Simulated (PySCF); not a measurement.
Precursor series metal swap MX4 OH. Isolated molecules, 0 K electronic values unless said otherwise. One relaxed conformer stands for each flexible species; it need not be the lowest.

The LUMO from two functionals at the same geometries (BP86-D3(BJ)/def2-SVP), both in PySCF: PBE-D3(BJ)/def2-TZVP and B3LYP-D3(BJ)/def2-TZVP. B3LYP has the VWN-RPA correlation part, as in Gaussian. 

| species | B3LYP-D3(BJ)/def2-TZVP (eV) |
|---|---|
| M = Ti ([Ti(OH)4]) | -1.59 |
| M = Zr ([Zr(OH)4]) | -0.29 |
| M = Hf ([Hf(OH)4]) | -0.23 |
| M = V, oxo ([V(=O)(OH)3]) | -2.75 |
| M = Ta, oxo | -0.70 |
| M = Mo, oxo ([Mo(=O)(OH)4]) | -4.15 |
| M = W, oxo ([W(=O)(OH)4]) | -3.34 |
| M = Cr, dioxo ([Cr(=O)2(OH)2]) | -4.39 |
| M = Mo, dioxo ([Mo(=O)2(OH)2]) | -2.87 |
| M = W, dioxo ([W(=O)2(OH)2]) | -2.21 |

Problem. What does PBE-D3(BJ)/def2-TZVP give for each?

Solution. 
- M = Ti ([Ti(OH)4]): -2.24
- M = Zr ([Zr(OH)4]): -0.64
- M = Hf ([Hf(OH)4]): -0.62
- M = V, oxo ([V(=O)(OH)3]): -3.30
- M = Ta, oxo: -1.15
- M = Mo, oxo ([Mo(=O)(OH)4]): -4.54
- M = W, oxo ([W(=O)(OH)4]): -3.82
- M = Cr, dioxo ([Cr(=O)2(OH)2]): -4.81
- M = Mo, dioxo ([Mo(=O)2(OH)2]): -3.30
- M = W, dioxo ([W(=O)2(OH)2]): -2.68
Over these rows, drawn at random from the members with no instability flagged (it was tested for open shells, ions and some series alone), PBE minus B3LYP-D3(BJ): mean -0.46 eV, from -0.65 eV to -0.36 eV.
